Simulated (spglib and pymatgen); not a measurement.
## Er$_{5}$Mg$_{24}$: one structure

```cif
data_Er10Mg48
_chemical_formula_sum 'Er10 Mg48'
_space_group_name_H-M_alt 'I-43m'
_space_group_IT_number 217
_space_group_name_Hall 'I -4 2 3'
_cell_length_a 11.16834
_cell_length_b 11.16834
_cell_length_c 11.16834
_cell_angle_alpha 90.000
_cell_angle_beta 90.000
_cell_angle_gamma 90.000
loop_
_atom_site_label
_atom_site_type_symbol
_atom_site_symmetry_multiplicity
_atom_site_Wyckoff_symbol
_atom_site_fract_x
_atom_site_fract_y
_atom_site_fract_z
_atom_site_occupancy
Er1 Er 8 c 0.31359 0.31359 0.31359 1
Er2 Er 2 a 0.00000 0.00000 0.00000 1
Mg1 Mg 24 g 0.08965 0.08965 0.28002 1
Mg2 Mg 24 g 0.03292 0.35640 0.35640 1
```

Task: Compute the powder pattern for neutron radiation (λ = 1.5401 Å).

Result: Simulated powder pattern, neutron, λ = 1.5401 Å (kinematic, ideal powder, no thermal factors, coherent scattering alone; the 30 strongest lines at most, above 1 %, up to 2θ = 90°):

```tsv
2θ (°)	d (Å)	I/Imax (%)	hkl
29.90	2.985	2.8	(321)
32.02	2.792	2.3	(400)
34.02	2.632	100	(411)+(330)
37.74	2.381	23	(332)
39.48	2.280	12	(422)
41.17	2.190	9.0	(431)+(510)
48.87	1.861	3.0	(442)+(600)
50.31	1.812	5.0	(532)+(611)
54.43	1.684	4.9	(622)
57.07	1.612	12	(444)
58.36	1.579	17	(550)+(543)
60.88	1.520	57	(721)+(633)
62.12	1.492	5.3	(642)
63.35	1.466	2.4	(730)
65.76	1.418	10	(651)+(732)
68.13	1.375	4.2	(741)+(811)
69.30	1.354	7.6	(820)+(644)
70.46	1.335	3.4	(653)
71.61	1.316	23	(822)+(660)
72.76	1.298	5.5	(831)+(743)
73.90	1.281	2.4	(662)
75.03	1.265	2.4	(752)
77.27	1.233	7.4	(833)+(910)
79.50	1.204	4.2	(761)+(655)
80.60	1.191	5.6	(664)
81.70	1.177	19	(754)+(851)
83.90	1.152	4.3	(763)+(932)
86.09	1.128	15	(853)+(941)
88.27	1.106	3.3	(10 1 1)+(772)
89.36	1.095	4.8	(862)+(10 2 0)
```

Structure: Materials Project mp-2218, relaxed with DFT. Analysis: spglib and pymatgen, 0.01 Å.
